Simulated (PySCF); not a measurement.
Ligand exchange on a metal centre used in film growth or etching (Zr N(CH3)2-Br). Gas-phase values, no solvent. One relaxed conformer stands for each flexible species; it need not be the lowest.

These are PBE-D3(BJ)/def2-TZVP // PBE-D3(BJ)/def2-SVP (PySCF 2.14.0) values and carry that method's errors. All candidates: neutral, multiplicity 1. 

```
Quantity          Value
-------------  --------
HOMO–LUMO gap   3.09 eV
HOMO           -6.16 eV
LUMO           -3.07 eV
```

Identify which member has these values.
A. [Zr(N(CH3)2)(Br)3]
B. [Zr(N(CH3)2)2(Br)2]
C. [Zr(Br)4]
D. [Zr(N(CH3)2)3(Br)]

A, [Zr(N(CH3)2)(Br)3]. The others give [Zr(N(CH3)2)3(Br)]: 4.05 eV, -5.26 eV, -1.20 eV; [Zr(N(CH3)2)2(Br)2]: 3.37 eV, -5.63 eV, -2.26 eV; [Zr(Br)4]: 4.03 eV, -7.66 eV, -3.63 eV
